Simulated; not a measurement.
## Unnamed-code run on Mo (Im-3m, 1 atom in the cell): self-consistent single point

Method: LDA (PW92), PAW files made with PBE (plane waves; the unnamed code).

The input file:

Input for the unnamed code:
```yaml
crystal:
  lattice:
    - [-1.567125, 1.567125, 1.567125]
    - [1.567125, -1.567125, 1.567125]
    - [1.567125, 1.567125, -1.567125]
  atoms:
    - { symbol: Mo, position: [0.000000, 0.000000, 0.000000] }
basis:
  ecutwfc: 420.0 eV
kpoints:
  mp_grid: { grid: [15, 15, 15] }
hamiltonian:
  xc: lda
  pseudopotentials: { paw: { folder: ./paw }, kind: paw }
scf:
  occupations: { method: fermi_dirac, width: 0.1 eV }
output:
  forces: true
  eigenvalues: true
  stress: true
```

Output, abridged:

```
WARN dft: RAYON_NUM_THREADS=1 ignored (pool sized by the plan → 1); use --threads N
Pseudopotentials: kind: paw
Pseudopotential: Mo, paw, valence charge 14
Crystal: 1 atoms, lattice volume = 15.395 Å³
Basis set: ecut = 420 eV, 321 PW (Γ)
Bands: 11, of which v1, the nominal top of the filled ones, is band 7 counted from 1 (6 counted from 0)
Symmetry: 48 space group operations
Space group: Im-3m (ITA 229), of the structure as read, at distance tolerance 2.5e-5 Å
k-points: 120 of 3375
PAW frozen core: Mo, regenerated for the run's functional, and the local potential with it
Initial density: superposition of atomic densities (chi_scale 0.1, normalization cell)
Initial wavefunctions: pseudopotential atomic-orbital guess
Eigensolver: davidson
Functional: x = slater, c = lda
SCF iter   1: F=—  HF=-4843.603473 eV  |F-HF|=—  |Δ(HF+E_count)|=         —  Δρ=1.10e-1  dr2=1.80e0  ethr=3.10e-3  ⟨swp⟩=5.0  Hψ=7328  notcnv=0
all-band conjugate gradients solve this SCF's bands
preconditioner: auto → none
SCF iter   2: F=—  HF=-4842.906615 eV  |F-HF|=—  |Δ(HF+E_count)|=   6.97e-1  Δρ=3.31e-2  dr2=5.54e-2  ethr=3.10e-3  ⟨swp⟩=2.1  Hψ=3466  notcnv=0  defer=3
SCF iter   3: F=—  HF=-4842.891353 eV  |F-HF|=—  |Δ(HF+E_count)|=   1.53e-2  Δρ=1.33e-2  dr2=8.85e-3  ethr=3.96e-4  ⟨swp⟩=1.0  Hψ=1397  notcnv=0  defer=3
SCF iter   4: F=—  HF=-4842.888776 eV  |F-HF|=—  |Δ(HF+E_count)|=   2.58e-3  Δρ=3.78e-4  dr2=6.22e-6  ethr=6.32e-5  ⟨swp⟩=1.4  Hψ=1569  notcnv=0  defer=3
SCF iter   5: F=—  HF=-4842.888796 eV  |F-HF|=—  |Δ(HF+E_count)|=   2.02e-5  Δρ=6.08e-5  dr2=1.02e-7  ethr=7.14e-10  ⟨swp⟩=7.0  Hψ=7430  notcnv=0
SCF iter   6: F=-4842.888796 eV  HF=-4842.888796 eV  |F-HF|=3.65e-9  |Δ(HF+E_count)|=   8.99e-9  Δρ=9.03e-6  dr2=5.26e-9  ethr=7.14e-10  ⟨swp⟩=4.0  Hψ=3916  notcnv=0
SCF 1 converged in 6 iterations: F = -4842.888796 eV  dr2 = 5.26e-9
SCF converged after 6 iterations
Free energy (F): -4842.888796 eV
Harris-Foulkes:  -4842.888796 eV  (|F-HF|=3.65e-9)
Internal energy: -4842.866105 eV  (E = F + TS)
E sigma→0 (E₀):  -4842.877451 eV
Entropy (-TS):   -0.022691 eV (-22.691 meV/atom)
Fermi energy:    21.129434 eV
--- Per-component energies (eV) ---
  E_band       = -53.436365
  E_kinetic    = 423.257275
  E_local      = -764.726214  (includes V_loc(G=0)·N_el)
  E_nonlocal   = 153.104572
  E_hartree    = 258.987619
  E_xc         = -175.584283
  E_vxc        = -219.836852  (∫ρ·V_xc dr)
  E_paw        = -3099.848848  (= ΣΔE_a)
  E_vpaw       = -163.208631  (= ΣTr[D̂ρ^β])
  E_aug_tail   = 0.000048  (compensation charges beyond the density's cutoff)
  E_ewald      = -1638.529092
  E_core_change = 0.472816  (= ΣΔE_core)
  E_smearing   = -0.022691  (= −TS)
  E_closure    = -0.000000  (closes the sum)
  Σ components = -4842.888796   (vs F -4842.888796, Δ=0.00e0)
--- Forces (eV/Å), atoms counted from 1 ---
  atom   1  Mo    -0.00000000    -0.00000000     0.00000000
  max |Σ_I F_I| component: 8.22e-33 eV/Å
--- Stress (GPa, compression-positive) ---
       -5.833844      -0.000000      -0.000000
        0.000000      -5.833844       0.000000
        0.000000      -0.000000      -5.833844
  P = ⅓ Tr σ = -5.8338 GPa (-58.338 kbar)
  The stress holds the Pulay correction. Without it, at fixed plane waves, as pw.x and ABINIT print it: P = -5.8377 GPa
--- Band table (eV; the first three rows and the last of 120) ---
  k-point 0: bands = ["-39.9802", "-13.2500", "-13.2500", "-13.2500", "13.8722", "19.7669", "19.7669", "19.7669", "22.8202", "22.8202", "35.9129"]
  k-point 1: bands = ["-39.9683", "-13.3188", "-13.2711", "-13.2505", "14.0725", "19.6538", "19.7484", "19.9562", "22.6547", "22.8234", "36.0622"]
  k-point 2: bands = ["-39.9342", "-13.5107", "-13.3305", "-13.2521", "14.6287", "19.3497", "19.6604", "20.5127", "22.3427", "22.8437", "36.3780"]
  k-point 119: bands = ["-39.5023", "-14.2691", "-14.2566", "-14.2566", "15.6498", "15.6862", "24.9583", "24.9583", "25.1719", "30.0414", "30.7323"]
```

The run converged in 6 iterations.

The starting cell has typed, rounded lattice constants, without a prior relaxation at this level. Its lattice was rescaled by up to half a per cent. Spin polarisation is off. With a pressure of about -6 GPa the cell is away from its equilibrium volume at this level. The unnamed code's pressure includes its estimate of the finite-basis (Pulay) stress.
